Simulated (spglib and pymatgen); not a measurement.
# Cs₂P₂Pd structure problem

```cif
data_Cs8P8Pd4
_chemical_formula_sum 'Cs8 P8 Pd4'
_space_group_name_H-M_alt 'Cmcm'
_space_group_IT_number 63
_space_group_name_Hall '-C 2c 2'
_cell_length_a 6.90895
_cell_length_b 15.01393
_cell_length_c 6.22678
_cell_angle_alpha 90.000
_cell_angle_beta 90.000
_cell_angle_gamma 90.000
loop_
_atom_site_label
_atom_site_type_symbol
_atom_site_symmetry_multiplicity
_atom_site_Wyckoff_symbol
_atom_site_fract_x
_atom_site_fract_y
_atom_site_fract_z
_atom_site_occupancy
Cs1 Cs 4 c 0.00000 0.21261 0.75000 1
Cs2 Cs 4 c 0.00000 0.41718 0.25000 1
P1 P 8 g 0.15611 0.09934 0.25000 1
Pd1 Pd 4 a 0.00000 0.00000 0.00000 1
```

Which lines does a powder of this crystal give with neutron radiation (λ = 1.5401 Å)?

Simulated powder pattern, neutron, λ = 1.5401 Å (kinematic, ideal powder, no thermal factors, coherent scattering alone; the 30 strongest lines at most, above 1 %, up to 2θ = 90°):

```json
[
 {"2θ (°)": "11.78", "d (Å)": "7.507", "I/Imax (%)": "27", "hkl": "(020)"},
 {"2θ (°)": "14.09", "d (Å)": "6.276", "I/Imax (%)": "38", "hkl": "(110)"},
 {"2θ (°)": "25.76", "d (Å)": "3.454", "I/Imax (%)": "19", "hkl": "(200)"},
 {"2θ (°)": "26.21", "d (Å)": "3.397", "I/Imax (%)": "100", "hkl": "(131)"},
 {"2θ (°)": "28.64", "d (Å)": "3.113", "I/Imax (%)": "22", "hkl": "(002)"},
 {"2θ (°)": "31.90", "d (Å)": "2.802", "I/Imax (%)": "36", "hkl": "(221)"},
 {"2θ (°)": "32.47", "d (Å)": "2.754", "I/Imax (%)": "14", "hkl": "(150)"},
 {"2θ (°)": "36.35", "d (Å)": "2.469", "I/Imax (%)": "30", "hkl": "(132)"},
 {"2θ (°)": "37.49", "d (Å)": "2.396", "I/Imax (%)": "21", "hkl": "(042)"},
 {"2θ (°)": "38.74", "d (Å)": "2.322", "I/Imax (%)": "14", "hkl": "(061)"},
 {"2θ (°)": "40.78", "d (Å)": "2.210", "I/Imax (%)": "17", "hkl": "(222)"},
 {"2θ (°)": "42.22", "d (Å)": "2.138", "I/Imax (%)": "13", "hkl": "(311)"},
 {"2θ (°)": "46.51", "d (Å)": "1.950", "I/Imax (%)": "33", "hkl": "(062)"},
 {"2θ (°)": "49.27", "d (Å)": "1.847", "I/Imax (%)": "32", "hkl": "(133)"},
 {"2θ (°)": "49.55", "d (Å)": "1.838", "I/Imax (%)": "43", "hkl": "(312)"},
 {"2θ (°)": "49.84", "d (Å)": "1.827", "I/Imax (%)": "45", "hkl": "(350)"},
 {"2θ (°)": "52.82", "d (Å)": "1.731", "I/Imax (%)": "15", "hkl": "(223)"},
 {"2θ (°)": "56.58", "d (Å)": "1.625", "I/Imax (%)": "22", "hkl": "(421)"},
 {"2θ (°)": "56.70", "d (Å)": "1.622", "I/Imax (%)": "13", "hkl": "(190)"},
 {"2θ (°)": "57.77", "d (Å)": "1.594", "I/Imax (%)": "20", "hkl": "(281)"},
 {"2θ (°)": "58.50", "d (Å)": "1.576", "I/Imax (%)": "20", "hkl": "(352)"},
 {"2θ (°)": "59.30", "d (Å)": "1.557", "I/Imax (%)": "19", "hkl": "(004)"},
 {"2θ (°)": "61.71", "d (Å)": "1.501", "I/Imax (%)": "12", "hkl": "(0 10 0)"},
 {"2θ (°)": "72.17", "d (Å)": "1.307", "I/Imax (%)": "16", "hkl": "(423)"},
 {"2θ (°)": "73.22", "d (Å)": "1.291", "I/Imax (%)": "14", "hkl": "(283)"},
 {"2θ (°)": "76.40", "d (Å)": "1.245", "I/Imax (%)": "21", "hkl": "(481)"},
 {"2θ (°)": "80.61", "d (Å)": "1.190", "I/Imax (%)": "16", "hkl": "(135)"},
 {"2θ (°)": "81.06", "d (Å)": "1.185", "I/Imax (%)": "45", "hkl": "(354)"},
 {"2θ (°)": "86.58", "d (Å)": "1.123", "I/Imax (%)": "15", "hkl": "(194)"},
 {"2θ (°)": "89.00", "d (Å)": "1.099", "I/Imax (%)": "30", "hkl": "(3 11 2)"}
]
```

The structure is the DFT-relaxed one (GGA, GGA+U or r2SCAN) of Materials Project entry mp-1205610. Worked out with spglib and pymatgen to 0.01 Å.
